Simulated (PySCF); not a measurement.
Gas-phase reaction: HgCl2 + 2 H → Hg + 2 HCl

Method: PySCF energies plus ideal-gas RRHO corrections (1 bar). † marks an energy on the PBE0/def2-TZVP geometry and frequencies. CCSD(T) freezes the core. Open shells (unrestricted): H (multiplicity 2); the rest are closed-shell singlets. B3LYP is the form with VWN-RPA correlation. Hg: scalar-relativistic def2 core potential, no spin-orbit coupling. CCSD(T) isn't extrapolated to the basis-set limit; its ΔH°(298 K) is -450.4 kJ in def2-SVP and -438.0 kJ in def2-TZVPP. The harmonic model lacks anharmonicity and excited electronic states, which grow with temperature; levels with a mode under 35 cm⁻¹ are left out. Soft modes under 120 cm⁻¹ make the harmonic entropy rough for HgCl2.

ΔH° and ΔS° at 298 K: B3LYP/def2-TZVP† -439 kJ, 30 J/K; BLYP/def2-TZVP† -445 kJ, 30 J/K; CCSD(T)/def2-TZVPP† -438 kJ, 30 J/K.

With the heat capacities included, give log10 K (1 bar) at 800, 1200, 1400, 1600, 2000 K from B3LYP/def2-TZVP†, BLYP/def2-TZVP†, CCSD(T)/def2-TZVPP†.


| T (K) | B3LYP/def2-TZVP† | BLYP/def2-TZVP† | CCSD(T)/def2-TZVPP† |
|---|---|---|---|
| 800 | 29.9 | 30.2 | 29.8 |
| 1200 | 20.0 | 20.2 | 19.9 |
| 1400 | 17.1 | 17.3 | 17.1 |
| 1600 | 14.9 | 15.1 | 14.9 |
| 2000 | 11.9 | 12.0 | 11.9 |
